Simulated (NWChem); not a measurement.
```json
[
 {"": "A", "SMILES": "[OH][Zr]([Cl])([OH])[Cl]", "formula": "ZrH2O2Cl2", "geometry optimised at": "PBE0/def2-SVP"},
 {"": "B", "SMILES": "C[O][Ge][Cl]", "formula": "CH3ClGeO, singlet", "geometry optimised at": "PBE0/def2-SVP"},
 {"": "C", "SMILES": "[CH3][Ge]([CH3])([CH3])[Cl]", "formula": "C3H9ClGe", "geometry optimised at": "PBE0/def2-SVP"},
 {"": "D", "SMILES": "CB(C)[SiH3]", "formula": "C2H9BSi", "geometry optimised at": "PBE-D3(BJ)/def2-SVP"}
]
```

**Question.** Rank by dipole moment, lowest first, as NWChem gives it at BLYP/def2-SVP; def2 core potentials past Kr. Flexible species stand in one conformer each, which need not be the lowest.

**Answer.** B (1.10 D), D (1.50 D), C (2.55 D), A (3.90 D)
